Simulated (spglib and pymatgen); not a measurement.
Space group P4₂/mbc (No. 135); a = b = 8.6845 Å, c = 6.0125 Å, α = β = γ = 90.00°

```
atom  site  symmetry       x       y       z
----  ----  --------  ------  ------  ------
Mn      4d      2.22  0.0000  0.5000  0.2500
Sb      8h       m..  0.1785  0.1668  0.0000
O       8h       m..  0.4017  0.1449  0.0000
O       8g       ..2  0.1792  0.3208  0.2500
```

Question: List all atoms of the conventional cell.

Answer: 28 atoms, in fractional coordinates:

| atom | x | y | z |
|---|---|---|---|
| Mn | 0.0000 | 0.5000 | 0.2500 |
| Mn | 0.0000 | 0.5000 | 0.7500 |
| Mn | 0.5000 | 0.0000 | 0.2500 |
| Mn | 0.5000 | 0.0000 | 0.7500 |
| Sb | 0.1668 | 0.8215 | 0.5000 |
| Sb | 0.1785 | 0.1668 | 0.0000 |
| Sb | 0.3215 | 0.6668 | 0.0000 |
| Sb | 0.3332 | 0.3215 | 0.5000 |
| Sb | 0.6668 | 0.6785 | 0.5000 |
| Sb | 0.6785 | 0.3332 | 0.0000 |
| Sb | 0.8215 | 0.8332 | 0.0000 |
| Sb | 0.8332 | 0.1785 | 0.5000 |
| O | 0.0983 | 0.6449 | 0.0000 |
| O | 0.1449 | 0.5983 | 0.5000 |
| O | 0.3551 | 0.0983 | 0.5000 |
| O | 0.4017 | 0.1449 | 0.0000 |
| O | 0.5983 | 0.8551 | 0.0000 |
| O | 0.6449 | 0.9017 | 0.5000 |
| O | 0.8551 | 0.4017 | 0.5000 |
| O | 0.9017 | 0.3551 | 0.0000 |
| O | 0.1792 | 0.3208 | 0.2500 |
| O | 0.1792 | 0.3208 | 0.7500 |
| O | 0.3208 | 0.8208 | 0.2500 |
| O | 0.3208 | 0.8208 | 0.7500 |
| O | 0.6792 | 0.1792 | 0.2500 |
| O | 0.6792 | 0.1792 | 0.7500 |
| O | 0.8208 | 0.6792 | 0.2500 |
| O | 0.8208 | 0.6792 | 0.7500 |

The structure is the DFT-relaxed one (GGA, GGA+U or r2SCAN) of Materials Project entry mp-19231. Analysis: spglib and pymatgen, 0.01 Å.
